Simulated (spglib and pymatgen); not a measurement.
Space group Cm (No. 8); a = 7.567 Å, b = 22.510 Å, c = 7.963 Å, α = γ = 90.00°, β = 108.32°

| atom | site | symmetry | x | y | z |
|---|---|---|---|---|---|
| Cs | 4b | 1 | 0.2467 | 0.1223 | 0.5616 |
| Hg | 4b | 1 | 0.3845 | 0.3058 | 0.9277 |
| Hg | 2a | m | 0.4920 | 0.5000 | 0.0004 |
| I | 2a | m | 0.3509 | 0.0000 | 0.2323 |
| I | 2a | m | 0.3777 | 0.5000 | 0.6348 |
| I | 4b | 1 | 0.2856 | 0.1935 | 0.0621 |
| I | 4b | 1 | 0.2391 | 0.3049 | 0.5624 |
| I | 4b | 1 | 0.2892 | 0.4021 | 0.1111 |
| O | 2a | m | 0.4343 | 0.0000 | 0.7586 |

Q: Do the factor-group analysis of the Γ-point phonons.

A: Point group m, 14 atoms in the primitive cell, 42 modes. Γ = 23A' + 19A''. Acoustic: 2A' + A''. IR active: 21A' + 18A''. Raman active: 21A' + 18A''. Silent: none. (Labels as in phonopy's character tables, standard setting.)

Coordinates from mp-1104408 of the Materials Project (computed, not measured). Analysis: spglib and pymatgen, 0.01 Å.
